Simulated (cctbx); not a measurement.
# What is wrong with this refinement?

Cell a = 5.6620 Å, b = 5.6620 Å, c = 7.8840 Å, α = 90.00°, β = 90.00°, γ = 90.00°; space group P4_2/nnm (no. 134, origin choice 1). The compound is Sr2FePO6.

The data are simulated with cctbx, not measured: Cu Kα, λ = 1.54184 Å, to d = 0.83 Å, 80 % of the full sphere, strongest reflection 40000 counts, noise from counting, a 1.5 % proportional error and a noise floor of 8 counts (s.d.); no absorption.

An anisotropic refinement with weights 1/σ² prints:

```text
Rint 0.017, 136 unique reflections to 0.83 A
cycle     R1     wR2    GooF  max shift (A)
   1  0.4744  0.7898  60.942   0.01415
   3  0.1931  0.4498  34.702   0.00000
final R1 0.1931 wR2 0.4498 GooF 34.702  parameters 17  data/parameter 8.0
atom        x        y        z      Ueq    occ   su(xyz)  su(Uiso or U11)
Fe1    0.00000  0.50000  0.25000  -0.0093  1.000  0.00000  0.0043  NPD
Sr1    0.00000  0.00000  0.00000   0.0118  1.000  0.00000  0.0049
P1     0.50000  0.50000  0.00000  -0.0390  1.000  0.00000  0.0042  NPD
O1     0.24849  0.24849  0.49722  -0.0266  1.000  0.00535  0.0077  NPD
O2     0.50000  0.50000  0.25030  -0.0263  1.000  0.00376  0.0105  NPD
difference map: max 10.91 min -16.15 rms 1.81
Q1    0.0000  0.5000  0.2500    4   10.91  0.00 A from Fe1
Q2    0.0000  0.0000  0.5392    4    6.26  0.31 A from P1
Q3    0.2484  0.2484  0.5084    8    5.49  0.09 A from O1
Q4    0.0000  0.0000  0.2616    4    5.46  0.09 A from O2
Q5    0.0000  0.0000  0.0000    2    2.93  0.00 A from Sr1
Q6    0.0000  0.3445  0.5000    8    2.44  1.51 A from O1
```

Q: Accept it or mend it, and why?

Mend it. The fault: elements exchanged: Sr1 is Fe and Fe1 is Sr. Against the right model at the same level, R1 goes from 0.0039 to 0.1931 and GooF from 0.91 to 34.70, U of P1 shrinks from 0.0065 to -0.0390 Å², U of O1 shrinks from 0.0052 to -0.0266 Å², the top difference peak, 10.9 e/Å³, lies on Fe1, a hole of -16.1 e/Å³ opens and Fe1, P1, O1 and O2 go non-positive-definite. Sr1 has 12 electrons too many and its U swells to shed them, as expected; Fe1 has 12 electrons too few and its U shrinks to make up, as expected.

The compound is Sr2FePO6. The right model at the same level gives:

```text
Rint 0.017, 136 unique reflections to 0.83 A
cycle     R1     wR2    GooF  max shift (A)
   1  0.0073  0.0190   1.462   0.00084
   3  0.0039  0.0117   0.905   0.00000
final R1 0.0039 wR2 0.0117 GooF 0.905  parameters 17  data/parameter 8.0
atom        x        y        z      Ueq    occ   su(xyz)  su(Uiso or U11)
Sr1    0.00000  0.50000  0.25000   0.0024  1.000  0.00000  0.0001
Fe1    0.00000  0.00000  0.00000   0.0028  1.000  0.00000  0.0001
P1     0.50000  0.50000  0.00000   0.0065  1.000  0.00000  0.0002
O1     0.24672  0.24672  0.49734   0.0052  1.000  0.00039  0.0003
O2     0.50000  0.50000  0.25206   0.0050  1.000  0.00017  0.0004
difference map: max 0.26 min -0.31 rms 0.08
Q1    0.0852  0.2237  0.0418   16    0.28  1.01 A from O1
Q2    0.0997  0.0997  0.3872    8    0.27  1.19 A from P1
Q3    0.2059  0.2059  0.8931    8    0.25  0.94 A from O1
Q4    0.1478  0.1478  0.8033    8    0.22  1.25 A from O2
Q5    0.0549  0.3103  0.7212   16    0.18  1.14 A from Sr1
Q6    0.0561  0.0561  0.9438    8    0.17  0.63 A from Fe1
```

Isotropic U is held between 0.0001 and 1 Å² by the program, and listed peak heights are interpolated, so they can pass the grid's maximum.

The model is made up (kin elements in a known structure type, no relaxation), so it says nothing on whether the phase exists.

What the underlying runs cost (cctbx, Sr2FePO6), all on 1 thread of Arm Neoverse V2, shared host:

| run | wall time |
| --- | --- |
| refinement | 0.53 s |
| refinement (altered settings) | 0.52 s |

[Middle refinement cycles are left out of these outputs.]

[Logs are printed without paths, hosts, clocks, repeated set-up lines and the standing remarks that a program may print on its own settings, such as how far it seeks lower states.]
